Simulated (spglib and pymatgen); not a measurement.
**DyCuSn in P6₃mc**

Space group P6₃mc (No. 186); a = b = 4.503 Å, c = 7.273 Å, α = β = 90.00°, γ = 120.00°

| atom | site | symmetry | x | y | z |
|---|---|---|---|---|---|
| Dy | 2a | 3m. | 0.0000 | 0.0000 | 0.4952 |
| Cu | 2b | 3m. | 0.3333 | 0.6667 | 0.3215 |
| Sn | 2b | 3m. | 0.6667 | 0.3333 | 0.2259 |

Q: How many optical modes are there at Γ, of which symmetry, and which show in IR and Raman spectra?

A: Point group 6mm, 6 atoms in the primitive cell, 18 modes. Γ = 3A1 + 3B1 + 3E1 + 3E2. Acoustic: A1 + E1. IR active: 2A1 + 2E1. Raman active: 2A1 + 2E1 + 3E2. Silent: 3B1. (Labels as in phonopy's character tables, standard setting.)

Coordinates from mp-22188 of the Materials Project (computed, not measured). (spglib and pymatgen; tolerance 0.01 Å.)
